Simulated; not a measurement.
# 1T-GeClBr bilayer (AB) in a perpendicular field

Wanted: the out-of-plane response of the 1T-GeClBr bilayer (AB). A positive field points along +c.

Calculated with an electronic-structure code; plane-wave DFT, PBE-D4, built-in PAW.

## 1. Starting point

The cell holds 6 atoms: 2 Br, 2 Ge and 2 Cl. Its edges and angles: a = 3.164 Å, b = 3.164 Å, c = 48.019 Å, α = 90.0°, β = 90.0°, γ = 120.0°. Regions: layer 1: 1T-GeClBr, 3 atoms (1 Br, 1 Ge and 1 Cl); layer 2: 1T-GeClBr, 3 atoms (1 Br, 1 Ge and 1 Cl). Vacuum lies along c.

As a file:

```cif
data_structure
_symmetry_space_group_name_H-M 'P 1'
_symmetry_Int_Tables_number 1
_cell_length_a 3.1636
_cell_length_b 3.1636
_cell_length_c 48.0190
_cell_angle_alpha 90.000
_cell_angle_beta 90.000
_cell_angle_gamma 120.000
_cell_volume 416.22
loop_
_atom_site_label
_atom_site_type_symbol
_atom_site_fract_x
_atom_site_fract_y
_atom_site_fract_z
_atom_site_occupancy
Br1 Br 0.66667 0.33333 0.41130 1
Ge2 Ge 0.00000 0.00000 0.44242 1
Cl3 Cl 0.33333 0.66667 0.46720 1
Br4 Br 0.00000 0.00000 0.53280 1
Ge5 Ge 0.33333 0.66667 0.56392 1
Cl6 Cl 0.66667 0.33333 0.58870 1
```

## 2. Relaxing the slab

The starting cell is a guess, so the in-plane lattice and the atoms are relaxed first, with the slab cut off from its images along the normal.

Contents of input.yaml:

```yaml
crystal:
  lattice:
    - [3.16364, 0.0, 0.0]
    - [-1.58182, 2.7397926084, 0.0]
    - [0.0, 0.0, 48.0189877976]
  atoms:
    - { symbol: Br, position: [0.6666666667, 0.3333333333, 0.4112956334] }
    - { symbol: Ge, position: [0.0, 0.0, 0.442417789] }
    - { symbol: Cl, position: [0.3333333333, 0.6666666667, 0.4672004748] }
    - { symbol: Br, position: [0.0, 0.0, 0.5327995252] }
    - { symbol: Ge, position: [0.3333333333, 0.6666666667, 0.5639216808] }
    - { symbol: Cl, position: [0.6666666667, 0.3333333333, 0.5887043666] }
  periodic: [true, true, false]
kpoints:
  mp_grid: { grid: [12, 12, 1] }
hamiltonian:
  xc: pbe
  dispersion: d4
scf:
  occupations: { method: fermi_dirac, width: 0.05 }
  convergence: { dr2_threshold: 1.0e-09 }
relax:
  f_tol: 0.004
  max_steps: 90
  cell: {}
output:
  write_potential: true
  write_density: true
  volumetric_format: npy
```

Run with:

```
$ dft run input.yaml --threads 4 --pin off --max-ram 6144MiB --backend cpu --events-out ev --progress --plain --runs-dir out
```

Numbers of over 12 decimals in the logs are rounded to 6 here.

What it wrote:

```text
Warning: relax.cell: scf.convergence.dr2_threshold = 1e-9 eV is looser than the 1.74951133045e-10 eV advised for a relaxation that steers and ends on the stress (1e-10 eV for each atom of the cell: 6, times the square of relax.cell.stress_2d_tol = 0.05 N/m over 18.5 Å (the atoms' height at the walk's start and 5 Å past either face), 2.700e-2 GPa, over a crystal's default 0.05). What an SCF threshold leaves in a stress goes as its square root, and in the free energy as the threshold itself, and one threshold admits the most on a small cell: [figures from the program's tests cut] Set scf.convergence.dr2_threshold to 1.74951133045e-10 eV or tighter. [rest of the remark cut]
Engine: dft, x86_64-unknown-linux-gnu
Pseudopotentials: kind: paw
Pseudopotential: Br, paw, valence charge 7, recommended cutoff 420 eV (normal), Br.paw
Pseudopotential: Ge, paw, valence charge 14, recommended cutoff 420 eV (normal), Ge.paw
Pseudopotential: Cl, paw, valence charge 7, recommended cutoff 420 eV (normal), Cl.paw
Functional definition: PBE
  parameter kappa = 0.804
  parameter beta = 0.066725
  exchange = pbe_x(kappa = kappa, mu = beta*pi^2/3)
  correlation = pbe_c(beta = beta)
Crystal: 6 atoms, lattice volume = 416.215 Å³
Basis set: ecut = 420 eV, 8045 PW (Γ), exchange–correlation on 48×48×648 points (8 copies of the dense FFT grid, shifted against one another)
Bands: 34, of which v1, the nominal top of the filled ones, is band 28 counted from 1 (27 counted from 0)
Symmetry: 6 space group operations
Space group: P3m1 (ITA 156), of the structure as read, at distance tolerance 7.5e-5 Å
k-points: 19 of 144 (time reversal used)
Non-local potential: Br, projectors of the file, l = 0: 2, l = 1: 2, l = 2: 2
Non-local potential: Ge, projectors of the file, l = 0: 2, l = 1: 2, l = 2: 3, l = 3: 1
Non-local potential: Cl, projectors of the file, l = 0: 2, l = 1: 2, l = 2: 2
PAW form: soft (Blöchl's): semilocal exchange-correlation on the pseudo side does not see the compensation charge
PAW one-centre angular grid: Br, 110 points (default); XC on 64 Gauss nodes
PAW one-centre angular grid: Ge, 590 points (default); XC on 64 Gauss nodes
PAW one-centre angular grid: Cl, 110 points (default); XC on 64 Gauss nodes
Initial density: superposition of atomic densities (neutral atoms: chi_scale 0, normalization atom), corrected by the library's trained network
Initial wavefunctions: pseudopotential atomic-orbital guess
Functional: x = pbe(κ = 0.804, μ = 0.219515), c = pbe(β = 0.066725)
SCF iter   1: F=—  HF=-16310.130227 eV  |F-HF|=—  |Δ(HF+E_count)|=         —  Δρ=3.39e-3  dr2=1.77e-1  ethr=1.77e-3  ⟨swp⟩=19.2  Hψ=5496  notcnv=0
preconditioner: auto → Resta (q_TF=auto, 1.953 Å⁻¹)  ε∞=1.8  [insulator: Δε(μ)=0.856 eV  Ē_g=12.214 eV  σ=0.050 eV  W_gap=1.00  n_scr=28 (ndim 8)  ℏωp=10.8 eV  f_vac=0.746  D(μ)=0.00/eV (n_scr^D=0)  ε∞_Penn≈1.8  vacuum switching on, ρ_ref=1.1e-2 e/Å³]
SCF iter   2: F=—  HF=-16310.173835 eV  |F-HF|=—  |Δ(HF+E_count)|=   4.36e-2  Δρ=3.56e-3  dr2=6.74e-1  ethr=3.16e-4  ⟨swp⟩=6.2  Hψ=1921  notcnv=0  defer=13  recentre
SCF iter   3: F=—  HF=-16310.114870 eV  |F-HF|=—  |Δ(HF+E_count)|=   5.90e-2  Δρ=2.11e-3  dr2=3.38e-2  ethr=3.16e-4  ⟨swp⟩=5.0  Hψ=1902  notcnv=0  defer=12
SCF iter   4: F=—  HF=-16310.113451 eV  |F-HF|=—  |Δ(HF+E_count)|=   1.42e-3  Δρ=5.63e-4  dr2=1.98e-3  ethr=6.04e-5  ⟨swp⟩=3.4  Hψ=1143  notcnv=0  defer=12
SCF iter   5: F=—  HF=-16310.114118 eV  |F-HF|=—  |Δ(HF+E_count)|=   6.67e-4  Δρ=2.11e-4  dr2=9.92e-4  ethr=3.54e-6  ⟨swp⟩=3.7  Hψ=1556  notcnv=0  defer=12
SCF iter   6: F=—  HF=-16310.114028 eV  |F-HF|=—  |Δ(HF+E_count)|=   8.99e-5  Δρ=1.50e-4  dr2=1.19e-4  ethr=1.77e-6  ⟨swp⟩=2.4  Hψ=848  notcnv=0  defer=12
SCF iter   7: F=—  HF=-16310.114085 eV  |F-HF|=—  |Δ(HF+E_count)|=   5.68e-5  Δρ=1.58e-4  dr2=1.33e-4  ethr=2.12e-7  ⟨swp⟩=3.0  Hψ=1426  notcnv=0  defer=12
SCF iter   8: F=—  HF=-16310.114035 eV  |F-HF|=—  |Δ(HF+E_count)|=   4.99e-5  Δρ=6.74e-5  dr2=2.05e-5  ethr=2.12e-7  ⟨swp⟩=2.5  Hψ=1233  notcnv=0  defer=12
SCF iter   9: F=—  HF=-16310.114013 eV  |F-HF|=—  |Δ(HF+E_count)|=   2.21e-5  Δρ=2.37e-5  dr2=2.11e-6  ethr=3.66e-8  ⟨swp⟩=3.1  Hψ=1392  notcnv=0  defer=12
SCF iter  10: F=—  HF=-16310.114031 eV  |F-HF|=—  |Δ(HF+E_count)|=   1.76e-5  Δρ=4.12e-6  dr2=1.00e-7  ethr=3.77e-9  ⟨swp⟩=3.0  Hψ=1462  notcnv=0  defer=12
SCF iter  11: F=—  HF=-16310.114031 eV  |F-HF|=—  |Δ(HF+E_count)|=   5.08e-9  Δρ=1.41e-6  dr2=7.20e-8  ethr=1.79e-10  ⟨swp⟩=3.4  Hψ=1511  notcnv=0  defer=11
SCF iter  12: F=—  HF=-16310.114031 eV  |F-HF|=—  |Δ(HF+E_count)|=   5.34e-9  Δρ=4.27e-7  dr2=3.85e-9  ethr=1.29e-10  ⟨swp⟩=2.5  Hψ=817  notcnv=0  defer=11
SCF iter  13: F=-16310.114031 eV  HF=-16310.114031 eV  |F-HF|=4.00e-10  |Δ(HF+E_count)|=  1.36e-10  Δρ=1.85e-7  dr2=1.44e-10  ethr=1.79e-12  ⟨swp⟩=13.1  Hψ=5944  notcnv=0
SCF 1 converged in 13 iterations: F = -16310.114031 eV  dr2 = 1.44e-10
  greatest PAW one-centre occupation: 0.999 electrons in one spin orbital (limit 2), on the Ge atom at site 4 (counted from 0), in its partial waves of l = 2
relax step   1: F+E_penalty+E_count = -16310.11403052 eV  Δ(F+E_penalty+E_count) = +0.000e0 eV  max|allowed force component| = 6.941e0 eV/Å  Δτ_max = 0.0000 Å  P = +84.312 N/m  Ω = 416.215 Å³  fix = [c, alpha, beta]  reactions: c +0.000 N/m  (13 SCF iters, accepted)
Crystal: 6 atoms, lattice volume = 454.701 Å³
Basis set: ecut = 420 eV, 9041 PW (Γ), exchange–correlation on 48×48×648 points (8 copies of the dense FFT grid, shifted against one another)
Initial density: handed on by an earlier stage of this run
Initial wavefunctions: those handed on with the density
iter 1 solved again at ethr=1.06e-3 eV; its pass at ethr=3.10e-3 eV (dr2=5.94e-1 eV) is discarded
SCF iter   1: F=—  HF=-16316.609218 eV  |F-HF|=—  |Δ(HF+E_count)|=         —  Δρ=6.31e-3  dr2=6.03e-1  ethr=1.06e-3  ⟨swp⟩=1.6  Hψ=4833  notcnv=0
preconditioner: auto → Resta (q_TF=auto, 1.924 Å⁻¹)  ε∞=1.6  [insulator: Δε(μ)=1.829 eV  Ē_g=17.371 eV  σ=0.050 eV  W_gap=1.00  n_scr=28 (ndim 8)  ℏωp=13.0 eV  f_vac=0.738  D(μ)=0.00/eV (n_scr^D=0)  ε∞_Penn≈1.6  vacuum switching on, ρ_ref=2.2e-2 e/Å³]
SCF iter   2: F=—  HF=-16316.583159 eV  |F-HF|=—  |Δ(HF+E_count)|=   2.61e-2  Δρ=4.17e-3  dr2=7.95e-1  ethr=1.06e-3  ⟨swp⟩=5.1  Hψ=1422  notcnv=0  defer=8
SCF iter   3: F=—  HF=-16316.525359 eV  |F-HF|=—  |Δ(HF+E_count)|=   5.78e-2  Δρ=2.69e-3  dr2=2.40e-1  ethr=1.06e-3  ⟨swp⟩=5.1  Hψ=1302  notcnv=0  defer=20
SCF iter   4: F=—  HF=-16316.504817 eV  |F-HF|=—  |Δ(HF+E_count)|=   2.05e-2  Δρ=1.53e-3  dr2=1.97e-2  ethr=4.29e-4  ⟨swp⟩=3.7  Hψ=1115  notcnv=0  defer=25
[...]
relax step  22: F+E_penalty+E_count = -16320.64652225 eV  Δ(F+E_penalty+E_count) = -9.873e-3 eV  max|allowed force component| = 6.960e-2 eV/Å  Δτ_max = 0.1092 Å  P = -0.359 N/m  Ω = 658.856 Å³  energy of the carried Pulay correction = -1.825e-3 eV  fix = [c, alpha, beta]  reactions: c -0.000 N/m  (10 SCF iters, accepted)
relax step  23: F+E_penalty+E_count = -16320.64717632 eV  Δ(F+E_penalty+E_count) = -6.541e-4 eV  max|allowed force component| = 2.045e-2 eV/Å  Δτ_max = 0.0099 Å  P = +0.014 N/m  Ω = 657.037 Å³  energy of the carried Pulay correction = -1.742e-3 eV  fix = [c, alpha, beta]  reactions: c +0.000 N/m  (8 SCF iters, accepted)
relax step  24: F+E_penalty+E_count = -16320.64724485 eV  Δ(F+E_penalty+E_count) = -6.854e-5 eV  max|allowed force component| = 2.501e-3 eV/Å  Δτ_max = 0.0045 Å  P = +0.007 N/m  Ω = 657.116 Å³  energy of the carried Pulay correction = -1.746e-3 eV  fix = [c, alpha, beta]  reactions: c +0.000 N/m  (8 SCF iters, accepted)
iter 1 solved again at ethr=4.42e-7 eV; its pass at ethr=3.10e-3 eV (dr2=2.47e-4 eV) is discarded
SCF iter   1: F=—  HF=-16320.599315 eV  |F-HF|=—  |Δ(HF+E_count)|=         —  Δρ=5.46e-4  dr2=5.69e-5  ethr=4.42e-7  ⟨swp⟩=4.6  Hψ=6241  notcnv=0
preconditioner: auto → Resta (q_TF=auto, 1.810 Å⁻¹)  ε∞=1.9  [insulator: Δε(μ)=2.329 eV  Ē_g=9.229 eV  σ=0.050 eV  W_gap=1.00  n_scr=26 (ndim 8)  ℏωp=8.7 eV  f_vac=0.733  D(μ)=0.00/eV (n_scr^D=0)  ε∞_Penn≈1.9  vacuum switching on, ρ_ref=6.2e-3 e/Å³]
SCF iter   2: F=—  HF=-16320.633096 eV  |F-HF|=—  |Δ(HF+E_count)|=   3.38e-2  Δρ=2.74e-4  dr2=1.93e-5  ethr=1.02e-7  ⟨swp⟩=2.6  Hψ=1033  notcnv=0
SCF iter   3: F=—  HF=-16320.644784 eV  |F-HF|=—  |Δ(HF+E_count)|=   1.17e-2  Δρ=1.15e-4  dr2=5.92e-6  ethr=3.45e-8  ⟨swp⟩=3.1  Hψ=1107  notcnv=0
SCF iter   4: F=—  HF=-16320.648060 eV  |F-HF|=—  |Δ(HF+E_count)|=   3.28e-3  Δρ=2.47e-5  dr2=8.94e-6  ethr=1.06e-8  ⟨swp⟩=2.5  Hψ=1034  notcnv=0
SCF iter   5: F=—  HF=-16320.648215 eV  |F-HF|=—  |Δ(HF+E_count)|=   1.55e-4  Δρ=8.17e-6  dr2=1.04e-7  ethr=1.06e-8  ⟨swp⟩=1.9  Hψ=770  notcnv=0
SCF iter   6: F=—  HF=-16320.648391 eV  |F-HF|=—  |Δ(HF+E_count)|=   1.77e-4  Δρ=1.69e-6  dr2=1.63e-8  ethr=1.86e-10  ⟨swp⟩=2.9  Hψ=1176  notcnv=0
SCF iter   7: F=—  HF=-16320.648395 eV  |F-HF|=—  |Δ(HF+E_count)|=   3.20e-6  Δρ=5.43e-7  dr2=8.32e-9  ethr=2.90e-11  ⟨swp⟩=2.5  Hψ=1006  notcnv=0
SCF iter   8: F=—  HF=-16320.648395 eV  |F-HF|=—  |Δ(HF+E_count)|=   7.54e-8  Δρ=2.90e-7  dr2=2.02e-9  ethr=1.49e-11  ⟨swp⟩=2.0  Hψ=799  notcnv=0
SCF iter   9: F=-16320.648395 eV  HF=-16320.648395 eV  |F-HF|=1.66e-9  |Δ(HF+E_count)|=   2.38e-9  Δρ=7.82e-8  dr2=6.13e-11  ethr=1.79e-12  ⟨swp⟩=11.0  Hψ=4701  notcnv=0
WARN: dispersion: an atom stands within reach of a switch of its C6 between two reference coordination numbers of its element: through that C6 alone, e_disp changes by 0.025 eV or more while the distances to its neighbours run over a stretch of 0.05 Å that contains this geometry (sites counted from 0 in the run's list of atoms or, in a supercell that it derives, in that cell's: here a list of 6) — site 1 (Ge): coordination number 3.139 (about 2.79 to 3.49 with every neighbour 0.05 Å farther or nearer), switch near 3.251 between the references 2.784 (weight 0.78) and 3.718 (weight 0.22), e_disp changing by some 0.04 eV; [rest of the remark cut]
SCF 25 converged in 9 iterations: F = -16320.648395 eV  dr2 = 6.13e-11
relax step  25: F+E_penalty+E_count = -16320.64839467 eV  Δ(F+E_penalty+E_count) = -1.150e-3 eV  max|allowed force component| = 2.431e-3 eV/Å  Δτ_max = 0.0000 Å  P = -0.003 N/m  Ω = 657.116 Å³  fix = [c, alpha, beta]  reactions: c -0.000 N/m  stress off target by 2.84e-3 N/m on what of the cell is left free  SCF on the basis re-selected at this cell (its energy is not comparable with the rows above)  (9 SCF iters)
basis re-selected at this cell: Δ(F+E_penalty+E_count) = -1.150e-3 eV, ΔP = -0.010 N/m vs the last step (what re-selecting the basis moved, of the pressure what is left beyond the Pulay correction that the steps carried, after the strain that the cell walked since its last selection, with what the two solves' SCF thresholds leave and, on support functions, any second-order correction that the steps lacked; it is no m [...]
WARN: The output density's exchange-correlation potential varies sharply where the density is thin. Do not read a vacuum level from v_tot or v_xc, or from such a field of the output density. On a cell that repeats whose density bears no net charge and no dipole along the vacuum's axis use v_es (v_loc + v_h of the components); under efield.dipole_correction with no amplitude use v_es + v_field, which holds any externa [...]
dispersion: the relaxed geometry stands within reach of a switch of an atom's C6, across which e_disp changes (each atom's share, over what another start of this relaxation can change, by strains that relax.cell.fix and crystal.periodic leave, which move a neighbour at the mean distance by 0.05 Å at the most, and each atom moved with its periodic images by 0.025 Å at the most, and none along a coordinate that relax.c [...]
SCF converged after 9 iterations
Free energy (F): -16320.648395 eV
Harris-Foulkes:  -16320.648395 eV  (|F-HF|=1.66e-9)
Internal energy: -16320.648395 eV  (E = F + TS)
E sigma→0 (E₀):  -16320.648395 eV
Fermi energy:    -5.470385 eV
--- Per-component energies (eV) ---
  E_band       = -1044.841573
  E_kinetic    = 800.668887
  E_local      = -175987.661702  (includes V_loc(G=0)·N_el)
  E_nonlocal   = 1020.156898
  E_hartree    = 87154.660728
  E_xc         = -890.612212
  E_vxc        = -574.561053  (∫ρ·V_xc dr)
  E_paw        = -9835.310727  (= ΣΔE_a)
  E_vpaw       = -612.766135  (= ΣTr[D̂ρ^β])
  E_aug_tail   = 0.000802  (compensation charges beyond the density's cutoff)
  E_ewald      = 81418.761782
  E_disp       = -1.312851  (pairwise vdW)
  E_smearing   = -0.000000  (= −TS)
  E_closure    = -0.000000  (closes the sum)
  Σ components = -16320.648395   (vs F -16320.648395, Δ=0.00e0)
--- Forces (eV/Å), atoms counted from 1 ---
  atom   1  Br    -0.00000000     0.00000000    -0.00243074
  atom   2  Ge    -0.00000000     0.00000000     0.00150886
  atom   3  Cl     0.00000000    -0.00000000     0.00106664
  atom   4  Br    -0.00000000     0.00000000     0.00128675
  atom   5  Ge    -0.00000000     0.00000000    -0.00237634
  atom   6  Cl     0.00000000    -0.00000000     0.00094452
  max |Σ_I F_I| component: 3.11e-7 eV/Å
--- 2D stress c σ (N/m, compression-positive) ---
       -0.002839       0.000000      -0.000000
        0.000000      -0.002839       0.000000
       -0.000000       0.000000      -0.000000
  P = ½ c Tr σ = -0.0028 N/m
--- Band table (eV; the first three rows and the last of 19) ---
  k-point 0: bands = [... 24 lower, -7.7315, -7.7315, -7.5986, -6.9865, -4.3944, -4.0701, -3.1506, -3.1506, ... 2 higher]
  k-point 1: bands = [... 24 lower, -7.9611, -7.7489, -7.3033, -6.8790, -4.1640, -3.8515, -3.2163, -3.0813, ... 2 higher]
  k-point 2: bands = [... 24 lower, -8.0829, -7.8007, -7.0706, -6.7668, -3.8249, -3.5018, -3.1315, -2.9109, ... 2 higher]
  k-point 18: bands = [... 24 lower, -8.3196, -8.2529, -7.0497, -6.7557, -2.7816, -2.6999, -2.3828, -2.3152, ... 2 higher]
--- Relaxed structure (23 steps of the walk, 20 accepted, 2 SCFs on fresh bases) ---
  F+E_penalty+E_count = -16320.64839467 eV   max|allowed force component| = 2.431e-3 eV/Å   (the final SCF, on the basis selected at the relaxed cell)
  cell:  # Å, volume = 657.1159 Å³
    - [3.975110, 0, 0]
    - [-1.987555, 3.442546, 0]
    - [0, 0, 48.0189877976]
  atoms:
    - { symbol: Br, position: [0.666667, 0.333333, 0.402836] }
    - { symbol: Ge, position: [-1.4806727514779224e-18, -2.9613455029558664e-18, 0.437852] }
    - { symbol: Cl, position: [0.333333, 0.666667, 0.468377] }
    - { symbol: Br, position: [-1.7356433286520465e-19, -3.4712866573041436e-19, 0.532264] }
    - { symbol: Ge, position: [0.333333, 0.666667, 0.567198] }
    - { symbol: Cl, position: [0.666667, 0.333333, 0.597813] }
```

The job ended after 3.2 min (4 threads of Intel Xeon Platinum 8259CL at 2.50GHz (Skylake/Cascade Lake), shared host; peak memory 1.2 GiB).

The steps of the relaxation (22 of 25):

| step | energy less that of the first step (eV) | largest force component (eV/Å) | volume (Å³) |
| --- | --- | --- | --- |
| 1 | 0.0000 | 6.9410 | 416.22 |
| 2 | -6.3927 | 3.7657 | 454.70 |
| 3 | -8.8736 | 1.4103 | 492.26 |
| 4 | -9.8598 | 0.4995 | 537.84 |
| 6 | -10.2308 | 0.1188 | 598.10 |
| 7 | -10.2356 | 0.0567 | 600.37 |
| 8 | -10.2373 | 0.0226 | 598.26 |
| 9 | -10.2382 | 0.0172 | 600.39 |
| 10 | -10.1603 | 0.5829 | 616.82 |
| 11 | -10.2385 | 0.0225 | 601.44 |
| 12 | -10.2387 | 0.0147 | 607.95 |
| 14 | -10.2374 | 0.1290 | 603.28 |
| 15 | -10.2404 | 0.0103 | 603.50 |
| 16 | -10.2404 | 0.0145 | 603.87 |
| 17 | -10.2404 | 0.0048 | 604.35 |
| 18 | -10.2404 | 0.0009 | 603.81 |
| 19* | -10.4299 | 0.0019 | 603.81 |
| 20 | -10.4878 | 0.1180 | 622.26 |
| 22 | -10.5325 | 0.0696 | 658.86 |
| 23 | -10.5331 | 0.0204 | 657.04 |
| 24 | -10.5332 | 0.0025 | 657.12 |
| 25* | -10.5344 | 0.0024 | 657.12 |

Relaxation steps marked * repeat the geometry before them on a plane-wave basis chosen anew for their cell, so energy and pressure can jump there. Other such steps can lie between the rows shown. Relaxation steps 10, 14, 16 were tried and not accepted.

Forces are held to the 6 operations that the run works with; a distortion that breaks them can't arise in this run.

| cell as run | before | after | change |
| --- | --- | --- | --- |
| a (Å) | 3.164 | 3.975 | +25.6 % |
| b (Å) | 3.164 | 3.975 | +25.6 % |

The atoms that moved most (Å, along periodic axes as changes of fractional coordinates times the final cell, across vacuum about the mean position):

| atom | dx | dy | dz | length |
| --- | --- | --- | --- | --- |
| Cl6 | 0.000 | 0.000 | 0.437 | 0.437 |
| Br1 | 0.000 | 0.000 | -0.406 | 0.406 |
| Ge2 | 0.000 | 0.000 | -0.219 | 0.219 |
| Ge5 | 0.000 | 0.000 | 0.157 | 0.157 |
| Cl3 | 0.000 | 0.000 | 0.056 | 0.056 |
| Br4 | 0.000 | 0.000 | -0.026 | 0.026 |

The relaxed structure:

```xyz
6
Lattice="3.9751 0.0000 0.0000 -1.9876 3.4425 0.0000 0.0000 0.0000 48.0190" Properties=species:S:1:pos:R:3
Br    1.9876    1.1475   19.3438
Ge    0.0000    0.0000   21.0252
Cl    0.0000    2.2950   22.4910
Br    0.0000    0.0000   25.5588
Ge    0.0000    2.2950   27.2363
Cl    1.9876    1.1475   28.7064
```

This step gave:

```yaml
gap_on_the_k_mesh: 2.327 eV
```

The lattice constant a goes from 3.164 to 3.975 Å.

[end of part 1 of 3]

[Logs are printed without paths, hosts, clocks, repeated set-up lines and the standing remarks that a program may print on its own settings, such as how far it seeks lower states.]

[Hosts, paths, dates, database ids (printed as entryN), source tags and the programs' standing remarks are cut or masked in the printed files.]

[Maps of the electrostatic potential energy from the program leave out the sawtooth potential of an applied field or a dipole correction, so their vacuum need not be flat; planar profiles and work functions include it.]
